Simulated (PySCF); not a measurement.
Gas-phase reaction: HCOOH + 2 C3H8 ⇌ 2 CH3OCH3 + C3H6 (propylene)

Computed with PySCF (xtb for GFN2) and rigid-rotor harmonic-oscillator thermochemistry at 1 bar. Table values come from the NASA 1993 polynomials. † marks an energy on the PBE0/def2-TZVP geometry and frequencies; other levels use their own. MP2 and CCSD(T) freeze the core. 6-31G* has spherical d functions here. All species are closed-shell singlets. MP2 isn't extrapolated to the basis-set limit; its ΔH°(298 K) is 281.6 kJ in def2-SVP and 256.8 kJ in def2-TZVPP. CCSD(T) isn't extrapolated to the basis-set limit; its ΔH°(298 K) is 260.5 kJ in def2-SVP and 241.2 kJ in def2-TZVPP. The harmonic model lacks anharmonicity and excited electronic states, which grow with temperature; levels with a mode under 35 cm⁻¹ are left out. Internal rotation in HCOOH, C3H8, CH3OCH3, C3H6 (propylene) is treated as a harmonic vibration of one conformer, which makes the entropy rough.

```tsv
level	ΔH°(298 K), kJ	minus table	ΔG°(1600 K), kJ
table	239.4	-	229.1
CCSD(T)/def2-TZVPP†	241.2	1.8	228.6
GFN2-xTB	161.7	-77.7	140.6
HF/6-31G*	232.7	-6.7	220.5
HF/def2-TZVP†	224.8	-14.6	212.1
MP2/def2-TZVPP†	256.8	17.4	244.1
PBE0/def2-TZVP	245.9	6.5	233.3
r2SCAN/def2-TZVP†	247.1	7.7	234.4
```
